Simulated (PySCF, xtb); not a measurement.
BClH4O2SSi, SMILES S(B(O)O)[SiH2]Cl. Atoms are numbered in the order given.

```xyz
10

Si     1.2751    -0.6854     0.3712
Cl     1.8478     0.1415    -1.4472
S     -0.2589     0.4699     1.3370
B     -1.6702     0.1696     0.1798
O     -2.8542     0.8190     0.3402
O     -1.5081    -0.7120    -0.8377
H      0.8538    -2.0849     0.1361
H      2.4371    -0.6160     1.2916
H     -2.8741     1.4464     1.0723
H     -2.2880    -0.7778    -1.4053
```
Charge 0, spin multiplicity 1.

Coordinates come from a B3LYP-D3(BJ)/def2-SVP optimisation. This is a generated structure with no PubChem entry under its InChIKey; it may be hypothetical. Other conformers were not sampled.

Calculation: IEF-PCM-M06-2X/def2-SVP (PySCF).

The values are the electrostatic part of the solvation free energy, E(continuum) − E(gas) at the gas-phase geometry, in a cavity of scaled van der Waals radii (PySCF's table); cavitation and dispersion terms are not included. In vacuum the orbital gap is 10.05 eV. The dipole moment in vacuum is 2.08 D.

**Question.** Estimate the values in water (ε = 78.36), ethylethanoate (ε = 5.99), dimethylsulfoxide (ε = 46.83). (The exact figures need the calculation; the answer reports its results.)

**Answer.** 
```csv
solvent,ε,ΔG(elec) (kcal/mol),dipole (D),gap (eV)
water,78.36,-7.3,2.53,10.12
ethylethanoate,5.99,-5.6,2.43,10.11
dimethylsulfoxide,46.83,-7.2,2.53,10.12
```

For comparison, GFN2-xTB/ALPB(water) (xtb, at the GFN2-xTB geometry, all terms of that model) gives -8.1 kcal/mol.
